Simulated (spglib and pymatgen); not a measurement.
SbPbF7: one structure

This cell was written in a non-standard basis with a shifted origin.

```cif
data_F14Pb2Sb2
_chemical_formula_sum 'F14 Pb2 Sb2'
_space_group_name_H-M_alt 'P 1'
_space_group_IT_number 1
_cell_length_a 8.77916
_cell_length_b 9.80384
_cell_length_c 10.90784
_cell_angle_alpha 138.660
_cell_angle_beta 135.908
_cell_angle_gamma 80.572
loop_
_space_group_symop_operation_xyz
  'x, y, z'
loop_
_atom_site_label
_atom_site_type_symbol
_atom_site_fract_x
_atom_site_fract_y
_atom_site_fract_z
_atom_site_occupancy
F1 F 0.62571 0.64608 0.59227 1
F2 F 0.89921 0.73498 0.25217 1
F3 F 0.90991 0.98088 0.74707 1
F4 F 0.39501 0.57678 0.96687 1
F5 F 0.40051 0.84268 0.49847 1
F6 F 0.18211 0.05788 0.39047 1
F7 F 0.18761 0.32378 0.92207 1
F8 F 0.13221 0.51408 0.33657 1
F9 F 0.42011 0.10418 0.00767 1
F10 F 0.16251 0.79638 0.88127 1
F11 F 0.45041 0.38648 0.55237 1
F12 F 0.67271 0.91968 0.14187 1
F13 F 0.95691 0.25448 0.29667 1
F14 F 0.68341 0.16558 0.63677 1
Pb1 Pb 0.82441 0.42948 0.62527 1
Pb2 Pb 0.75821 0.47108 0.26367 1
Sb1 Sb 0.15481 0.41238 0.12317 1
Sb2 Sb 0.42781 0.48818 0.76577 1
```

Question: Determine the space group and list the independent atoms.

Answer: Triclinic, point group -1, Pearson symbol aP18; the primitive cell holds 18 atoms. Sites, in one of the equivalent choices of origin:

Space group P-1 (No. 2); a = 4.7151 Å, b = 7.3835 Å, c = 7.6485 Å, α = 106.45°, β = 102.31°, γ = 90.27°

```json
[
 {"atom": "Sb", "site": "2i", "symmetry": "1", "x": "0.3531", "y": "0.1848", "z": "0.2834"},
 {"atom": "Pb", "site": "2i", "symmetry": "1", "x": "0.1685", "y": "0.3523", "z": "0.7984"},
 {"atom": "F", "site": "2i", "symmetry": "1", "x": "0.2805", "y": "0.5656", "z": "0.0907"},
 {"atom": "F", "site": "2i", "symmetry": "1", "x": "0.0524", "y": "0.0552", "z": "0.3384"},
 {"atom": "F", "site": "2i", "symmetry": "1", "x": "0.5126", "y": "0.0512", "z": "0.8283"},
 {"atom": "F", "site": "2i", "symmetry": "1", "x": "0.5849", "y": "0.1998", "z": "0.5230"},
 {"atom": "F", "site": "2i", "symmetry": "1", "x": "0.6534", "y": "0.3160", "z": "0.2280"},
 {"atom": "F", "site": "2i", "symmetry": "1", "x": "0.2078", "y": "0.4187", "z": "0.3959"},
 {"atom": "F", "site": "2i", "symmetry": "1", "x": "0.1176", "y": "0.1866", "z": "0.0480"}
]
```

Structure: Materials Project mp-1105453, relaxed with DFT. (spglib and pymatgen; tolerance 0.01 Å.)
